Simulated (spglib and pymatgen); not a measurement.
## LaScGe in I4/mmm

```cif
data_Ge4La4Sc4
_chemical_formula_sum 'La4 Sc4 Ge4'
_space_group_name_H-M_alt 'I4/mmm'
_space_group_IT_number 139
_space_group_name_Hall '-I 4 2'
_cell_length_a 4.37283
_cell_length_b 4.37283
_cell_length_c 16.36688
_cell_angle_alpha 90.000
_cell_angle_beta 90.000
_cell_angle_gamma 90.000
loop_
_atom_site_label
_atom_site_type_symbol
_atom_site_symmetry_multiplicity
_atom_site_Wyckoff_symbol
_atom_site_fract_x
_atom_site_fract_y
_atom_site_fract_z
_atom_site_occupancy
La1 La 4 e 0.00000 0.00000 0.32279 1
Sc1 Sc 4 c 0.00000 0.50000 0.00000 1
Ge1 Ge 4 e 0.00000 0.00000 0.11855 1
```

**Question.** How many optical modes are there at Γ, of which symmetry, and which show in IR and Raman spectra?

**Answer.** Point group 4/mmm, 6 atoms in the primitive cell, 18 modes. Γ = 2A1g + 2Eg + 3A2u + B2u + 4Eu. Acoustic: A2u + Eu. IR active: 2A2u + 3Eu. Raman active: 2A1g + 2Eg. Silent: B2u. (Labels as in phonopy's character tables, standard setting.)

Structure: Materials Project mp-1077837, relaxed with DFT. (spglib and pymatgen; tolerance 0.01 Å.)
